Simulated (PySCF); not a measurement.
Gas-phase reaction: Sb4 + 6 C2H6 = 4 Sb(CH3)3

Computed with PySCF and rigid-rotor harmonic-oscillator thermochemistry at 1 bar. † marks an energy on the PBE0/def2-TZVP geometry and frequencies; other levels use their own. MP2 and CCSD(T) freeze the core. All species are closed-shell singlets. Sb: scalar-relativistic def2 core potential, no spin-orbit coupling. MP2 isn't extrapolated to the basis-set limit. CCSD(T) isn't extrapolated to the basis-set limit.

CCSD(T)/def2-SVP† gives ΔH°(298 K) = 527 kJ.

Question: What do ωB97X-V/def2-TZVP†, MP2/def2-TZVPP†, PBE/def2-SVP give?

Answer: ωB97X-V/def2-TZVP†: 336 kJ; MP2/def2-TZVPP†: 426 kJ; PBE/def2-SVP: 488 kJ. For scale, ΔH°(298 K) is 527 kJ at this level, 343 kJ at ωB97M-V/def2-TZVP†, and runs from 336 to 557 kJ over the 16 levels computed.
